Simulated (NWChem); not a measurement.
System: C2H4GeO2; SMILES [O]1C=[CH][Ge@H]1[OH]

```xyz
9

O     -0.2053     1.8274    -0.7137
Ge     0.0965     0.4027     0.3152
C      1.0974    -1.1338    -0.2947
C     -0.0819    -1.7961    -0.3112
O     -1.1522    -1.0182     0.0241
H     -0.1459     1.5866    -1.6526
H      0.0240     0.9573     1.7507
H      2.0997    -1.4837    -0.4918
H     -0.2975    -2.8402    -0.5407
```
Atoms are numbered in this order, from 1.

Results from NWChem. All runs use the structure optimised with B3LYP/6-31G* (spherical d). Hybrids' shares of exact exchange are those that their runs print; pure functionals count as 0. The functionals differ in more than this share.

```
row                                   share of exact exchange  orbital gap (eV)
------------------------------------  -----------------------  ----------------
PBE/def2-SVP                                             0.00              4.24
LDA (Slater exchange, VWN5)/def2-SVP                     0.00              4.18
TPSSh/def2-SVP                                           0.10              5.34
B3LYP/def2-SVP                                           0.20          withheld
Hartree-Fock/def2-SVP                                    1.00             13.13
```

Fit a straight line of the last column on the one before it, predict the withheld value, and compare with the run.


1. Means of the 4 shown rows: x = 0.275, y = 6.723. Slope Σ(x − x̄)(y − ȳ)/Σ(x − x̄)² = 6.269/0.7075 = 8.861; intercept 4.286.
2. The shown rows scatter about the line by 0.102 (root mean square); the largest residual is +0.17, at TPSSh/def2-SVP.
3. At x = 0.20 (B3LYP/def2-SVP; inside the shown range) the line gives 6.06.
4. The run gives 6.01, -0.05 from the line, 0.5 times the scatter.
